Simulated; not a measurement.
Consider interstitial Cu in Ti2AlC (P6_3/mmc), neutral cell. The step: a concerted move, in which Cu travels most; the atom moves 3.07 Å along (0.00, -1.00, 0.00) of the unit cell; the moving atom starts with neighbours 3 Al at 2.23; 6 Ti at 2.87 Å and ends with 3 Al at 2.23; 6 Ti at 2.87 Å. DFT values are from the program (plane-wave PAW, 420 eV unless said) in a cell of 72 host sites, spin-restricted, static, with no finite-size correction. Sites that were not tried may lie lower. For the PBE band: the saddle point's order was not checked, and it lies on a symmetry element of the cell, where a band can be held.

```json
[
 {"Level": "PBE, a 2×2×1 k-point mesh through Γ, band relaxed", "Forward barrier (eV)": "0.57", "Cost of the band or of the saddle's single point": "about 70 core-minutes (a rough figure)"},
 {"Level": "PBE, a 3×3×2 k-point mesh shifted by half a step along c, same geometries", "Forward barrier (eV)": "0.54", "Cost of the band or of the saddle's single point": "very roughly 8 core-minutes"},
 {"Level": "r2SCAN at 500 eV, a 2×2×1 k-point mesh through Γ, same geometries", "Forward barrier (eV)": "(withheld)", "Cost of the band or of the saddle's single point": "roughly 5 core-minutes"}
]
```

Q: Some entries are withheld; supply them.

A: 
- r2SCAN at 500 eV, a 2×2×1 k-point mesh through Γ, same geometries, Forward barrier (eV): 0.62

The program is a quantum-chemistry and plane-wave code.
